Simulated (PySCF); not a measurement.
Gas-phase reaction: B(OH)₃ + 2 BO ⇌ B₃O₃H₃ + 2 O

Method: PySCF energies (xtb for GFN2) plus ideal-gas RRHO corrections (1 bar). † marks an energy on the PBE0/def2-TZVP geometry and frequencies; other levels use their own. MP2 freezes the core. Open shells (unrestricted): BO (multiplicity 2), O (multiplicity 3); the rest are closed-shell singlets. GFN2 has no spin-polarisation term. Spin-orbit splitting is ignored; it lowers the true energy and changes the entropy of O. B3LYP is the form with VWN-RPA correlation. MP2 isn't extrapolated to the basis-set limit.

```json
[
 {"level": "B3LYP/def2-TZVP†", "ΔH°(298 K), kJ": "291"},
 {"level": "GFN2-xTB", "ΔH°(298 K), kJ": "916"},
 {"level": "MP2/def2-TZVPP†", "ΔH°(298 K), kJ": "[?]"},
 {"level": "PBE/def2-TZVP†", "ΔH°(298 K), kJ": "[?]"},
 {"level": "PBE0/def2-TZVP", "ΔH°(298 K), kJ": "277"}
]
```

### Question
Complete the blanks.

### Answer

- MP2/def2-TZVPP†, ΔH°(298 K), kJ: 358
- PBE/def2-TZVP†, ΔH°(298 K), kJ: 375
